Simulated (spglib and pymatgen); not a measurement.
# Ta3(BiS3)2 in P6₃/mcm

Space group P6₃/mcm (No. 193); a = b = 5.750 Å, c = 17.438 Å, α = β = 90.00°, γ = 120.00°

| atom | site | symmetry | x | y | z |
|---|---|---|---|---|---|
| Ta | 6g | m2m | 0.3264 | 0.3264 | 0.2500 |
| Bi | 4d | 3.2 | 0.3333 | 0.6667 | 0.0000 |
| S | 4e | 3.m | 0.0000 | 0.0000 | 0.1586 |
| S | 8h | 3.. | 0.3333 | 0.6667 | 0.1619 |

Task: Expand the sites to the full conventional cell.

Result: 22 atoms, in fractional coordinates:

```json
[
 {"atom": "Ta", "x": "0.0000", "y": "0.3264", "z": "0.7500"},
 {"atom": "Ta", "x": "0.0000", "y": "0.6736", "z": "0.2500"},
 {"atom": "Ta", "x": "0.3264", "y": "0.0000", "z": "0.7500"},
 {"atom": "Ta", "x": "0.3264", "y": "0.3264", "z": "0.2500"},
 {"atom": "Ta", "x": "0.6736", "y": "0.0000", "z": "0.2500"},
 {"atom": "Ta", "x": "0.6736", "y": "0.6736", "z": "0.7500"},
 {"atom": "Bi", "x": "0.3333", "y": "0.6667", "z": "0.0000"},
 {"atom": "Bi", "x": "0.3333", "y": "0.6667", "z": "0.5000"},
 {"atom": "Bi", "x": "0.6667", "y": "0.3333", "z": "0.0000"},
 {"atom": "Bi", "x": "0.6667", "y": "0.3333", "z": "0.5000"},
 {"atom": "S", "x": "0.0000", "y": "0.0000", "z": "0.1586"},
 {"atom": "S", "x": "0.0000", "y": "0.0000", "z": "0.3414"},
 {"atom": "S", "x": "0.0000", "y": "0.0000", "z": "0.6586"},
 {"atom": "S", "x": "0.0000", "y": "0.0000", "z": "0.8414"},
 {"atom": "S", "x": "0.3333", "y": "0.6667", "z": "0.1619"},
 {"atom": "S", "x": "0.3333", "y": "0.6667", "z": "0.3381"},
 {"atom": "S", "x": "0.3333", "y": "0.6667", "z": "0.6619"},
 {"atom": "S", "x": "0.3333", "y": "0.6667", "z": "0.8381"},
 {"atom": "S", "x": "0.6667", "y": "0.3333", "z": "0.1619"},
 {"atom": "S", "x": "0.6667", "y": "0.3333", "z": "0.3381"},
 {"atom": "S", "x": "0.6667", "y": "0.3333", "z": "0.6619"},
 {"atom": "S", "x": "0.6667", "y": "0.3333", "z": "0.8381"}
]
```

Structure: Materials Project mp-554389, relaxed with DFT. Analysis: spglib and pymatgen, 0.01 Å.
